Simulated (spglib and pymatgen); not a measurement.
```
CELL_PARAMETERS angstrom
      3.85138     0.00000     0.00000
      0.00976     4.86729     0.00000
      1.73096     0.04646     5.95327
ATOMIC_POSITIONS crystal
  Mn 0.50808 0.81331 0.24985
  Mn 0.49192 0.18669 0.75015
  C  0.00107 0.31216 0.24988
  C  0.99893 0.68784 0.75012
  O  0.00824 0.57910 0.24883
  O  0.99176 0.42090 0.75117
  O  0.25970 0.17394 0.11595
  O  0.74030 0.82606 0.88405
  O  0.26628 0.81941 0.61562
  O  0.73372 0.18059 0.38438
```

### Question
Give the reciprocal lattice vectors (with 2π) and the volume of the Brillouin zone.

### Answer
rows in 1/Å:
```
 1.6314  -0.0033  -0.4743
 0.0000   1.2909  -0.0101
 0.0000   0.0000   1.0554
```

Zone volume 2.223 Å⁻³.

### Question
How many irreducible k-points remain of a Γ-centred 6×5×4 mesh, with time reversal?

### Answer
62 of 120.

Structure: Materials Project mp-1078473, relaxed with DFT. (spglib and pymatgen; tolerance 0.01 Å.)
